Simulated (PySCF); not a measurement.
C4H10Se, charge -1, doublet, at the geometry of the source list (a state made from the parent by changing its charge; the spin is typed, not shown lowest) (in this run its highest filled SCF level lies above zero, so its values depend strongly on the basis, on diffuse functions most of all). Base run: PBE0/STO-3G run with PySCF.

PySCF was given this input:
```python
from pyscf import gto, scf, dft

mol = gto.M(
    atom='''
C     2.668700   -0.139400    0.082600
C     1.207900    0.081300   -0.255700
Se    0.037500   -0.971000    0.946000
C    -1.595600    0.126000    0.771000
C    -2.319600   -0.071700   -0.543900
H     2.860200    0.119100    1.123000
H     2.945800   -1.182500   -0.069500
H     3.298900    0.484600   -0.553200
H     0.925900    1.128100   -0.117000
H     0.992500   -0.217700   -1.284200
H    -1.280900    1.162200    0.904800
H    -2.223700   -0.164800    1.615500
H    -2.649900   -1.102400   -0.648600
H    -1.674100    0.171500   -1.385300
H    -3.193600    0.576600   -0.585400
''',
    basis='sto-3g',
    charge=-1,
    spin=1,
    verbose=4,
)

mf = dft.UKS(mol)
mf.xc = 'pbe0'
mf.kernel()
mo_i, mo_e, stable_i, stable_e = mf.stability(internal=True, external=False, return_status=True, nroots=6, tol=1e-6)
print('internally stable:', stable_i, ' externally stable:', stable_e)
if not stable_i:
    umf = mf.copy()
    umf.scf_summary = {}
    umf.kernel(umf.make_rdm1(mo_i, mf.mo_occ))
```

The bond that is stretched is that between atoms 13 and 5. A test that says stable can miss a lower solution.

The base run was repeated with changes; each row names its change, and settings that it needs were set with it.

| change | ΔE vs base (kcal/mol) | <S^2> | stability test says |
|---|---|---|---|
| base | 0.000 | 0.754 | internally stable (external not tested) |
| bond × 1.25 | 18.86 | 0.754 | internally stable (external not tested) |
| bond × 1.5 | 35.02 | 0.756 | internally stable (external not tested) |
| bond × 1.8 | 37.69 | 0.753 | internally stable (external not tested) |
| bond × 2.2 | 42.49 | 0.751 | internally stable (external not tested) |
| bond × 3.0 | 53.60 | 0.753 | internally stable (external not tested) |

On stretching, the SCF can end on different states; <S^2> shows the spin contamination of each.
